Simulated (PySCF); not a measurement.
Gas-phase reaction: 3 C5H8 (cyclic) + C3H6 (cyclic) ⇌ 6 C3H5 (allyl)

Computed with PySCF and rigid-rotor harmonic-oscillator thermochemistry at 1 bar. Table values come from the NASA 1993 polynomials. S°(298 K) at PBE0/def2-TZVP differs from the NASA 1993 table for C3H5 (allyl) (-17 J/mol/K); whether the harmonic model or the table's entry is off was not settled. † marks an energy on the PBE0/def2-TZVP geometry and frequencies. CCSD(T) freezes the core. Open shells (unrestricted): C3H5 (allyl) (multiplicity 2); the rest are closed-shell singlets. B3LYP is the form with VWN-RPA correlation. CCSD(T) isn't extrapolated to the basis-set limit. The harmonic model lacks anharmonicity and excited electronic states, which grow with temperature; levels with a mode under 35 cm⁻¹ are left out. The table's entry may be an old estimate for C5H8 (cyclic), C3H5 (allyl) (not checked at source). Warning, spin contamination: C3H5 (allyl) (CCSD(T)/def2-SVP†).

ΔH° and ΔS° at 298 K: table 859 kJ, 536 J/K; B3LYP/def2-TZVP† 675 kJ, 440 J/K; BLYP/def2-TZVP† 607 kJ, 440 J/K; CCSD(T)/def2-SVP† 864 kJ, 440 J/K.

Task: With the heat capacities included, give log10 K at 800, 1200, 1400, 2000, 2500 K for each.

Result: 
| T (K) | table | B3LYP/def2-TZVP† | BLYP/def2-TZVP† | CCSD(T)/def2-SVP† |
|---|---|---|---|---|
| 800 | -27.0 | -20.0 | -15.6 | -32.3 |
| 1200 | -8.0 | -4.9 | -1.9 | -13.1 |
| 1400 | -2.7 | -0.6 | 1.9 | -7.6 |
| 2000 | 6.9 | 7.0 | 8.8 | 2.1 |
| 2500 | 11.2 | 10.5 | 12.0 | 6.6 |
Ten kJ in ΔG° is worth 0.65 decades in K at 800 K and 0.21 at 2500 K. Holding ΔH° and ΔS° at their 298 K values would give 10.0 (table), 8.9 (B3LYP/def2-TZVP†), 10.3 (BLYP/def2-TZVP†) at 2500 K.
